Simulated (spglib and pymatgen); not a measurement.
Space group Pnma (No. 62); a = 13.6434 Å, b = 7.9824 Å, c = 6.3744 Å, α = 90.00°, β = 90.00°, γ = 90.00°

```csv
atom,site,symmetry,x,y,z
Na,4a,-1,0.0000,0.0000,0.0000
Na,4c,.m.,0.2306,0.7500,0.4944
Zn,4c,.m.,0.0913,0.2500,0.4115
Cl,4c,.m.,0.0916,0.2500,0.7636
Cl,4c,.m.,0.4372,0.2500,0.2326
Cl,8d,1,0.1654,0.0237,0.2604
```

**Question.** With the formal charges Na +1, Zn +2, Cl -1, give the electrostatic site potentials and the Ewald energy per formula unit.

**Answer.** Ewald energy -45.43 eV per Na2ZnCl4 (-4384 kJ/mol). Potentials: Na (4a) -8.68 V, Na (4c) -9.61 V, Zn (4c) -16.60 V, Cl (4c at 0.092, 0.250, 0.764) 10.13 V, Cl (4c at 0.437, 0.250, 0.233) 10.08 V, Cl (8d) 9.58 V (zero of potential: the cell average). This is the point-charge term alone, without repulsion, polarisation or covalency.

Structure: Materials Project mp-616461, relaxed with DFT. By spglib and pymatgen, symprec 0.01 Å.
